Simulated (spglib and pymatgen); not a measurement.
# Nd₉Ga₄ in I4/m

```cif
data_Ga8Nd18
_chemical_formula_sum 'Nd18 Ga8'
_space_group_name_H-M_alt 'I4/m'
_space_group_IT_number 87
_space_group_name_Hall '-I 4'
_cell_length_a 12.08865
_cell_length_b 12.08865
_cell_length_c 5.17086
_cell_angle_alpha 90.000
_cell_angle_beta 90.000
_cell_angle_gamma 90.000
loop_
_atom_site_label
_atom_site_type_symbol
_atom_site_symmetry_multiplicity
_atom_site_Wyckoff_symbol
_atom_site_fract_x
_atom_site_fract_y
_atom_site_fract_z
_atom_site_occupancy
Nd1 Nd 8 h 0.37065 0.09328 0.00000 1
Nd2 Nd 2 a 0.00000 0.00000 0.00000 1
Nd3 Nd 8 h 0.31472 0.38655 0.00000 1
Ga1 Ga 8 h 0.11317 0.23055 0.00000 1
```

Describe the stacking of atomic layers parallel to (100) and the surface mesh of an ideal cut.

Surface mesh 5.171 Å × 12.089 Å, angle 90.0°, area 62.51 Å². The stacking repeats (up to a lateral shift) every 6.044 Å. Layers (atoms within 0.1 Å grouped), per mesh:

| layer | height (Å) | atoms | gap to next (Å) |
|---|---|---|---|
| 1 | 0.00 | Nd | 0.24 |
| 2 | 0.24 | Ga Nd | 0.19 |
| 3 | 0.44 | Nd | 0.68 |
| 4 | 1.11 | Nd | 0.55 |
| 5 | 1.66 | Ga | 0.47 |
| 6 | 2.13 | Ga | 0.55 |
| 7 | 2.68 | Nd | 0.68 |
| 8 | 3.35 | Nd | 0.19 |
| 9 | 3.55 | Nd Ga | 0.24 |
| 10 | 3.79 | Nd | 1.13 |
| 11 | 4.92 | Nd | 1.13 |

Structure: Materials Project mp-1209933, relaxed with DFT. Worked out with spglib and pymatgen to 0.01 Å.
